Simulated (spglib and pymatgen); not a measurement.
Space group Pmma (No. 51); a = 22.651 Å, b = 3.862 Å, c = 11.529 Å, α = 90.00°, β = 90.00°, γ = 90.00°

```tsv
atom	site	symmetry	x	y	z
Y	4j	.m.	0.0305	0.5000	0.3628
Y	4i	.m.	0.1648	0.0000	0.2980
Y	2f	mm2	0.2500	0.5000	0.4838
Y	4i	.m.	0.1050	0.0000	0.5624
C	4j	.m.	0.1366	0.5000	0.4239
C	2c	.2/m.	0.0000	0.0000	0.5000
I	2f	mm2	0.2500	0.5000	0.1300
I	2e	mm2	0.2500	0.0000	0.6929
I	4i	.m.	0.0581	0.0000	0.1426
I	4j	.m.	0.5919	0.5000	0.2280
O	2e	mm2	0.2500	0.0000	0.3872
```

Primitive lattice vectors (Å):
```
22.6513   0.0000   0.0000
 0.0000   3.8619   0.0000
 0.0000   0.0000  11.5291
```

Compute the reciprocal basis b1, b2, b3 (a_i·b_j = 2π δ_ij).

rows in 1/Å:
```
0.2774  0.0000  0.0000
0.0000  1.6270  0.0000
0.0000  0.0000  0.5450
```

Zone volume 0.2460 Å⁻³.

Reduce the Γ-centred 2×11×4 Monkhorst–Pack mesh by symmetry and time reversal: how many points are left?

36 of 88.

Structure: Materials Project mp-554027, relaxed with DFT. Analysis: spglib and pymatgen, 0.01 Å.
